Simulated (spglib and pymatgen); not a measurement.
Space group P3m1 (No. 156); a = 4.716 Å, b = 4.716 Å, c = 7.450 Å, α = 90.00°, β = 90.00°, γ = 120.00°

```csv
atom,site,symmetry,x,y,z
Dy,1b,3m.,0.3333,0.6667,0.2770
Dy,1b,3m.,0.3333,0.6667,0.7372
In,1c,3m.,0.6667,0.3333,0.5165
In,1c,3m.,0.6667,0.3333,0.9477
In,1a,3m.,0.0000,0.0000,0.0671
Cu,1a,3m.,0.0000,0.0000,0.4546
```

**Question.** What layers does a cut along (001) meet, and what is the surface unit cell?

**Answer.** Surface mesh 4.716 Å × 4.716 Å, angle 120.0°, area 19.26 Å². The stacking repeats (up to a lateral shift) every 7.450 Å. Layers (atoms within 0.1 Å grouped), per mesh:

```csv
layer,height (Å),atoms,gap to next (Å)
1,0.00,Dy,1.57
2,1.57,In,0.89
3,2.46,In,1.56
4,4.02,Dy,1.32
5,5.34,Cu,0.46
6,5.81,In,1.64
```

Structure: Materials Project mp-1225405, relaxed with DFT. Analysis: spglib and pymatgen, 0.01 Å.
